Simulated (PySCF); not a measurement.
Gas-phase reaction: 2 Al(OH)₃ ⇌ Al₂O + 5 O + 6 H

Energies from PySCF (xtb for GFN2), thermal terms from the rigid-rotor harmonic-oscillator model, ideal gas at 1 bar. † marks an energy on the PBE0/def2-TZVP geometry and frequencies; other levels use their own. MP2 freezes the core. Open shells (unrestricted): O (multiplicity 3), H (multiplicity 2); the rest are closed-shell singlets. GFN2 has no spin-polarisation term. Spin-orbit splitting is ignored; it lowers the true energy and changes the entropy of O. Al(OH)₃: computed as isolated molecules; such fragments, hydroxides, amides, oligomers or adducts are transient or little studied in the gas. MP2 isn't extrapolated to the basis-set limit.

ωB97X-V/def2-TZVP† gives ΔH°(298 K) = 4310 kJ.

### Question
What do MP2/def2-TZVPP†, GFN2-xTB, PBE0/def2-TZVP give?

### Answer
MP2/def2-TZVPP†: 4407 kJ; GFN2-xTB: 6453 kJ; PBE0/def2-TZVP: 4227 kJ. For scale, ΔH°(298 K) is 4310 kJ at this level, 4308 kJ at ωB97M-V/def2-TZVP†, and runs from 2736 to 6453 kJ over the 20 levels computed.
